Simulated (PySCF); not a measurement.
Gas-phase reaction: VOF3 + 4 F = VF5 + F2O

Energies from PySCF (xtb for GFN2), thermal terms from the rigid-rotor harmonic-oscillator model, ideal gas at 1 bar. † marks an energy on the PBE0/def2-TZVP geometry and frequencies; other levels use their own. 6-31G* has spherical d functions here. Open shells (unrestricted): F (multiplicity 2, electronic degeneracy 6); the rest are closed-shell singlets. GFN2 has no spin-polarisation term. Spin-orbit splitting is ignored; it lowers the true energy and changes the entropy of F. The harmonic model lacks anharmonicity and excited electronic states, which grow with temperature; levels with a mode under 35 cm⁻¹ are left out. Soft modes under 120 cm⁻¹ make the harmonic entropy rough for VF5.

| level | ΔE electronic, kJ | ΔH°(298 K), kJ | ΔS°(298 K), J/K | ΔG°(800 K), kJ |
|---|---|---|---|---|
| GFN2-xTB | -824 | -818 | -375 | -514 |
| HF/6-31G* | 78 | 90 | -379 | 397 |
| HF/def2-TZVP† | 72 | 81 | -374 | 385 |
| PBE0/def2-QZVP† | -554 | -545 | -374 | -241 |
| PBE0/def2-SVP† | -539 | -530 | -374 | -226 |
| PBE0/def2-TZVP | -546 | -537 | -374 | -234 |
| LDA/def2-TZVP† | -984 | -975 | -374 | -672 |
| ωB97X-V/def2-TZVP† | -562 | -553 | -374 | -249 |
ΔH° is lowest at LDA/def2-TZVP† and highest at HF/6-31G*. No reference value is set beside these.
